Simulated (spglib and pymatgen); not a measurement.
# TlGeF$_{3}$ structure problem

This cell was written in a non-standard basis with a shifted origin.

```yaml
crystal:
  lattice:
    - [-2.28686, -5.78855, -6.01863]
    - [-1.49853, -3.88686, 4.38237]
    - [-4.69669, -0.96721, 6.26101]
  atoms:
    - { symbol: F, position: [0.71673, 0.15679, 0.98253] }
    - { symbol: F, position: [0.55122, 0.59438, 0.37540] }
    - { symbol: F, position: [0.21673, 0.15679, 0.48253] }
    - { symbol: F, position: [0.36080, 0.52904, 0.62483] }
    - { symbol: F, position: [0.86080, 0.52904, 0.12483] }
    - { symbol: F, position: [0.05122, 0.59438, 0.87540] }
    - { symbol: Ge, position: [0.53983, 0.15881, 0.76542] }
    - { symbol: Ge, position: [0.03983, 0.15881, 0.26542] }
    - { symbol: Tl, position: [0.50638, 0.27979, 0.14550] }
    - { symbol: Tl, position: [0.00638, 0.27979, 0.64550] }
```

Question: What is the symmetry of this crystal? Give space group, standard cell and sites.

Answer: Triclinic, point group 1, Pearson symbol aP5; the primitive cell holds 5 atoms. Sites, in one of the equivalent choices of origin:

Space group P1 (No. 1); a = 4.720 Å, b = 4.732 Å, c = 4.860 Å, α = 101.86°, β = 93.83°, γ = 90.37°

```tsv
atom	site	symmetry	x	y	z
Tl	1a	1	0.1046	0.0334	0.9622
Ge	1a	1	0.5182	0.4989	0.4946
F	1a	1	0.9196	0.5331	0.5515
F	1a	1	0.4779	0.5371	0.8866
F	1a	1	0.4797	0.9076	0.5452
```

Coordinates from mp-998712 of the Materials Project (computed, not measured). By spglib and pymatgen, symprec 0.01 Å.
